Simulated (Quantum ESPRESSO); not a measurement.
Quantum ESPRESSO run on CsH (P1, 2 atoms in the cell): self-consistent single point.

Level of theory: LDA (PZ), GBRV 1.5 ultrasoft (LDA) pseudopotentials (plane waves; Quantum ESPRESSO 7.5).

The change in words: atoms moved at random. Reference geometry:
```
CELL_PARAMETERS angstrom
      3.81459     0.00000     0.00000
      0.00000     3.81459     0.00000
      0.00000     0.00000     3.81459
ATOMIC_POSITIONS crystal
  Cs 0.00000 0.00000 0.00000
  H  0.50000 0.50000 0.50000
```

Reference input (self-consistent single point, DFT, LDA (PZ), plane waves, GBRV 1.5 ultrasoft (LDA) pseudopotentials): ecutwfc = 40 Ry; ecutrho = 200 Ry; occupations = fixed; potentials = {Cs: cs_lda_v1.uspp.F.UPF, H: h_lda_v1.4.uspp.F.UPF}; K_POINTS = automatic 7 7 7 0 0 0; nbnd = 9; conv_thr = 1e-10 Ry; mixing_beta = 0.7. This run's input differs from it in these lines:

```diff
@@ -29,4 +29,4 @@
 ATOMIC_POSITIONS crystal
-Cs    0.00000000    0.00000000    0.00000000
-H     0.50000000    0.50000000    0.50000000
+Cs   -0.00748600    0.00456800   -0.00042800
+H     0.50748600    0.49543200    0.50042800
 K_POINTS automatic
```

Output (repeated stretches shortened):

```
     Self-consistent Calculation

     iteration #  1     ecut=    40.00 Ry     beta= 0.70

     total energy              =     -64.17192841 Ry
     estimated scf accuracy    <       0.13660223 Ry

     iteration #  2     ecut=    40.00 Ry     beta= 0.70

     total energy              =     -64.20690860 Ry
     estimated scf accuracy    <       0.01417846 Ry

     iteration #  3     ecut=    40.00 Ry     beta= 0.70

     total energy              =     -64.20952593 Ry
     estimated scf accuracy    <       0.00016332 Ry

   [... 3 blocks of this kind left out ...]

     iteration #  7     ecut=    40.00 Ry     beta= 0.70

     total energy              =     -64.20955835 Ry
     estimated scf accuracy    <          6.6E-10 Ry

     iteration #  8     ecut=    40.00 Ry     beta= 0.70
     End of self-consistent calculation

     Number of k-points >= 100: set verbosity='high' to print the bands.

     highest occupied, lowest unoccupied level (ev):     3.9662    6.7317

!    total energy              =     -64.20955835 Ry
     estimated scf accuracy    <          1.1E-11 Ry

     convergence has been achieved in   8 iterations

     Forces acting on atoms (cartesian axes, Ry/au):

     atom    1 type  1   force =     0.00065797   -0.00040398    0.00003804
     atom    2 type  2   force =    -0.00065797    0.00040398   -0.00003804

     Total force =     0.001093     Total SCF correction =     0.000002

          total   stress  (Ry/bohr**3)                   (kbar)     P=      -19.79
  -0.00013431  -0.00000088   0.00000008          -19.76       -0.13        0.01
  -0.00000088  -0.00013454  -0.00000005           -0.13      -19.79       -0.01
   0.00000008  -0.00000005  -0.00013467            0.01       -0.01      -19.81

   JOB DONE.
```

The run converged in 8 iterations. Against the reference run the free energy is nearly the same (within 1 meV/atom), the pressure hardly changes (-1.99 to -1.98 GPa), the largest force goes from 0.000 to 0.020 eV/Å and the gap on the mesh moves little (2.761 to 2.765 eV). The full log also holds: “c_bands:  2 eigenvalues not converged”.

The starting cell comes from a database of computed structures (which also holds hypothetical and non-ambient phases and stackings), without a prior relaxation at this level. Its lattice was rescaled by a random factor within 2.5 % of one. For this run, on top of that: atoms moved at random.
